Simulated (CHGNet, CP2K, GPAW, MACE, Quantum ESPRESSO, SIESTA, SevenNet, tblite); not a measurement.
# CP2K runs on ZnTeH4N2 (P2_1) (96 atoms), part 2 of 2

Wanted: CP2K inputs and outputs for ZnTeH4N2 (P2_1) (96 atoms), checked against a plane-wave reference.

Program: CP2K 2026.2; the method stands at each step. Banners, paths, timers and routine set-up lines are dropped from the logs unmarked, and long logs keep their key lines alone; longer cuts are marked.

So far. Step 2 (PBE, DZVP-UZH, 800/50 Ry, diagonalisation): Forces lie 9.4 % from the reference's.

### Step 3. PBE, TZVP-UZH, 800/50 Ry, diagonalisation

Method: Kohn-Sham DFT, PBE, GTH-PBE pseudopotentials, Gaussian and plane waves, TZVP-MOLOPT (UZH set), diagonalisation.

File input.inp:

```
&GLOBAL
  PROJECT cell
  RUN_TYPE ENERGY_FORCE
  PRINT_LEVEL LOW
&END GLOBAL
&FORCE_EVAL
  METHOD QS
  STRESS_TENSOR ANALYTICAL
  &DFT
    BASIS_SET_FILE_NAME BASIS_MOLOPT_UZH
    POTENTIAL_FILE_NAME POTENTIAL_UZH
    &MGRID
      CUTOFF 800
      REL_CUTOFF 50
      NGRIDS 5
    &END MGRID
    &QS
      EPS_DEFAULT 1.0E-12
    &END QS
    &SCF
      SCF_GUESS ATOMIC
      EPS_SCF 5.0E-06
      MAX_SCF 200
      ADDED_MOS 43
      &DIAGONALIZATION
        ALGORITHM STANDARD
      &END DIAGONALIZATION
      &SMEAR ON
        METHOD FERMI_DIRAC
        ELECTRONIC_TEMPERATURE [K] 580
      &END SMEAR
      &MIXING
        METHOD BROYDEN_MIXING
        ALPHA 0.15
        NBROYDEN 12
      &END MIXING
      &PRINT
        &RESTART OFF
        &END RESTART
      &END PRINT
    &END SCF
    &XC
      &XC_FUNCTIONAL PBE
      &END XC_FUNCTIONAL
    &END XC
    &PRINT
      &MULLIKEN ON
      &END MULLIKEN
      &HIRSHFELD ON
        SHAPE_FUNCTION DENSITY
      &END HIRSHFELD
      &MO ON
        EIGENVALUES T
        OCCUPATION_NUMBERS T
        MO_INDEX_RANGE 181 204
        &EACH
          QS_SCF 0
        &END EACH
        ADD_LAST NUMERIC
      &END MO
    &END PRINT
  &END DFT
  &SUBSYS
    &CELL
      A 12.66660 0.00000 0.00000
      B 0.00000 13.81140 0.00000
      C -1.13339 0.00000 7.21462
    &END CELL
    &COORD
      SCALED
[... 96 atom lines left out: the same atoms as in the first run ...]
    &END COORD
    &KIND Zn
      BASIS_SET TZVP-MOLOPT-PBE-GTH-q12
      POTENTIAL GTH-PBE-q12
    &END KIND
    &KIND Te
      BASIS_SET TZVP-MOLOPT-PBE-GTH-q6
      POTENTIAL GTH-PBE-q6
    &END KIND
    &KIND H
      BASIS_SET TZVP-MOLOPT-PBE-GTH-q1
      POTENTIAL GTH-PBE-q1
    &END KIND
    &KIND N
      BASIS_SET TZVP-MOLOPT-PBE-GTH-q5
      POTENTIAL GTH-PBE-q5
    &END KIND
  &END SUBSYS
  &PRINT
    &FORCES ON
    &END FORCES
    &STRESS_TENSOR ON
    &END STRESS_TENSOR
  &END PRINT
&END FORCE_EVAL
```

Command:

```sh
$ OMP_NUM_THREADS=2 cp2k.psmp -i input.inp > output.txt
```

Numbers of over 12 decimals in the logs are rounded to 6 here.

The program printed:

```text
CP2K| version string:                                       CP2K version 2026.2
 CP2K| Input file name                                                 input.inp
 GLOBAL| Basis set file name                                    BASIS_MOLOPT_UZH
 GLOBAL| Potential file name                                       POTENTIAL_UZH
 GLOBAL| Run type                                                   ENERGY_FORCE
 GLOBAL| Total number of message passing processes                             1
 GLOBAL| Number of threads for this process                                    2
 TOTAL NUMBERS AND MAXIMUM NUMBERS
  Total number of            - Atomic kinds:                                   4
                             - Atoms:                                         96
[... lines left out ...]
                        Smear method:                                FERMI_DIRAC
[... lines left out ...]
 Number of electrons:                                                        384
[... lines left out ...]
  Step     Update method    Convergence         Total energy    Change
[... lines left out ...]
  *** SCF run converged in    18 steps ***
[... lines left out ...]
  Fermi energy:                                                 0.123367
  Total energy:                                             -1092.088799
  Total energy (extrapolated to T->0):                      -1092.088799
[... lines left out ...]
 MO| E(Fermi):            0.123367 a.u.          3.356995 eV
[... lines left out ...]
 !-----------------------------------------------------------------------------!
 !-----------------------------------------------------------------------------!
                           Hirshfeld Charges
  #Atom  Element  Kind  Ref Charge     Population                    Net charge
      1       Zn     1      12.000         11.784                         0.216
      2       Zn     1      12.000         11.789                         0.211
      3       Te     2       6.000          6.215                        -0.215
[...]
95       N      4       5.000          5.176                        -0.176
     96       N      4       5.000          5.169                        -0.169
  Total Charge                                                            0.000
 !-----------------------------------------------------------------------------!
 ENERGY| Total FORCE_EVAL ( QS ) energy [hartree]          -1092.088801
 FORCES| Atomic forces [hartree/bohr]
 FORCES|   Atom     x               y               z               |f|
 FORCES|      1 -7.15027172E-03  5.18403368E-03 -1.23310703E-03   8.91746286E-03
 FORCES|      2 -2.73022238E-03  4.73496907E-03  1.63466192E-03   5.70492471E-03
 FORCES|      3  4.99374227E-03  1.46703794E-03  4.23679440E-03   6.71119132E-03
[...]
FORCES|     95 -1.38261707E-02 -2.23537227E-02 -2.44588836E-02   3.59038842E-02
 FORCES|     96  1.92681618E-02  3.37380704E-02 -5.71512801E-02   6.91070783E-02
 FORCES| Sum    -3.25974054E-03  1.28623441E-03 -2.63758219E-03
 FORCES| Total atomic force                                       4.38601723E-03
 STRESS| Analytical stress tensor [bar]
 STRESS|                        x                   y                   z
 STRESS|      x        3.78851395621E+04   1.11648561933E+03  -2.99616163255E+04
 STRESS|      y        1.11648561933E+03   2.65552821048E+04  -2.21759244386E+03
 STRESS|      z       -2.99616163255E+04  -2.21759244386E+03   4.97403287240E+04
 STRESS| 1/3 Trace                                             3.80602501303E+04
```

Against the reference:

```yaml
r_m_s_force_component: 0.9615 eV/Å
r_m_s_difference_of_force_components: 77.42 meV/Å
longest_difference_of_force_vectors: 293.3 meV/Å
force_difference_over_r_m_s_force: 8.334 %
slope_of_forces_against_the_reference_s: 1.032
correlation_of_force_components: 0.9972
spacing_of_highest_filled_and_lowest_empty_level: 2.225 eV
gap_difference: -0.0098 eV
pressure: 3.806 GPa
pressure_difference: 0.63 GPa
```

Against the first run (9.4 %), the force difference from the reference is 8.3 %, with 1308 basis functions against 1008: the larger basis brings the forces nearer.

### Step 4. Side by side

Differences are against the plane-wave reference, forces as r.m.s. over components; share is that over the reference's r.m.s. force, slope the least-squares factor from reference forces to these. Total energies of different programs have different zeros and aren't compared.

| run | Δ force, r.m.s. (meV/Å) | share (%) | slope | Δ pressure (GPa) | Δ gap (eV) | cores | CPU time | memory (GiB) |
| --- | --- | --- | --- | --- | --- | --- | --- | --- |
| reference | - | - | - | - | - | 2 | 15 min | 3.4 |
| CP2K PBE, DZVP-UZH, 800/50 Ry, diagonalisation | 87.6 | 9.43 | 1.041 | 0.558 | -0.0515 | 2 | - | - |
| CP2K PBE, TZVP-UZH, 800/50 Ry, diagonalisation | 77.4 | 8.33 | 1.032 | 0.63 | -0.0098 | 2 | - | - |

CPU time is summed over cores on a shared host, where runs went side by side, so it is rough. Memory under MPI is the largest rank's times the ranks.

Mean charges by element (e), by run and scheme:

| run | scheme | Zn | Te | H | N |
| --- | --- | --- | --- | --- | --- |
| CP2K PBE, DZVP-UZH, 800/50 Ry, diagonalisation | Mulliken | -0.15 | +0.08 | +0.18 | -0.33 |
| CP2K PBE, DZVP-UZH, 800/50 Ry, diagonalisation | Hirshfeld | +0.20 | -0.20 | +0.07 | -0.15 |
| CP2K PBE, TZVP-UZH, 800/50 Ry, diagonalisation | Mulliken | +0.19 | -0.32 | +0.22 | -0.36 |
| CP2K PBE, TZVP-UZH, 800/50 Ry, diagonalisation | Hirshfeld | +0.21 | -0.21 | +0.07 | -0.15 |

### Step 5. What came out

```yaml
nearest_in_forces: CP2K PBE, TZVP-UZH, 800/50 Ry, diagonalisation, 8.3 %
```

**Reading.** The PBE runs in local orbitals differ by 8.3 % (CP2K PBE, TZVP-UZH, 800/50 Ry, diagonalisation) to 9.4 % (CP2K PBE, DZVP-UZH, 800/50 Ry, diagonalisation); basis, grid and potentials can all enter. At the same functional, gaps differ from the reference's 2.24 eV by between -0.05 and -0.01 eV. These are spacings on the run's k-points, which needn't hold the band edges. Charges hang on scheme and program or settings: among these rows the mean for Zn runs from -0.15 to +0.21 e, even in sign. With short bonds to hydrogen, sets of potentials differ among themselves by several per cent in forces even at converged cutoffs, so the reference isn't exact here either. The potentials hold different valence shells: 480 electrons in the reference, 384 in CP2K with TZVP-UZH; this bears on differences. The reference's pressure holds the uncorrected Pulay stress of its 60 Ry basis, so small pressure differences, and their order, may be the reference's own error. The reference's pressure of 3.2 GPa belongs to a cell and atoms that aren't relaxed at this level. The electronic-structure runs sample only Γ, in a cell whose shortest periodic width is 7 Å. Spin–orbit coupling is left out, which matters for the levels of the heavy elements.

[Also dropped from logs without a mark: logging warnings of Python, and SIESTA's first energy breakdown and zero terms.]

[Logs are printed without paths, hosts, clocks, repeated set-up lines and the standing remarks that a program may print on its own settings, such as how far it seeks lower states.]

[Hosts, paths, dates, database ids (printed as entryN), source tags and the programs' standing remarks are cut or masked in the printed files.]

[This study's Quantum ESPRESSO runs used version 7.5.]
